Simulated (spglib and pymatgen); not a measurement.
**RbMoPClO$_{5}$ in P4/nmm**

Space group P4/nmm, origin choice 1 (No. 129); a = b = 6.574 Å, c = 7.638 Å, α = β = γ = 90.00°

```tsv
atom	site	symmetry	x	y	z
Rb	2b	-4m2	0.5000	0.5000	0.5000
Mo	2c	4mm	0.5000	0.0000	0.0907
P	2a	-4m2	0.0000	0.0000	0.0000
Cl	2c	4mm	0.5000	0.0000	0.4326
O	8i	.m.	0.1869	0.0000	0.1238
O	2c	4mm	0.0000	0.5000	0.1322
```

**Question.** Decompose the zone-centre vibrations into irreducible representations and say which are IR or Raman active.

**Answer.** Point group 4/mmm, 18 atoms in the primitive cell, 54 modes. Γ = 5A1g + A2g + 4B1g + B2g + 8Eg + A1u + 7A2u + B1u + 2B2u + 8Eu. Acoustic: A2u + Eu. IR active: 6A2u + 7Eu. Raman active: 5A1g + 4B1g + B2g + 8Eg. Silent: A2g + A1u + B1u + 2B2u. (Labels as in phonopy's character tables, standard setting.)

**Question.** State what symmetry allows for the dielectric, piezoelectric and elastic tensors.

**Answer.** 
```
Property                                                                               Result
------------------------  -------------------------------------------------------------------
Point group                                                                             4/mmm
Centre of inversion                                                                       yes
Chiral (Sohncke) group                                                                     no
Spontaneous polarisation                                                            forbidden
Dielectric tensor                                       2 independent; non-zero ε11, ε22, ε33
Piezoelectric tensor                                                                 all zero
Elastic tensor            6 independent; non-zero C11, C12, C13, C22, C23, C33, C44, C55, C66
```

(Cartesian frame: a along x, b in the xy plane; Voigt indices.)

Coordinates from mp-555152 of the Materials Project (computed, not measured). By spglib and pymatgen, symprec 0.01 Å.
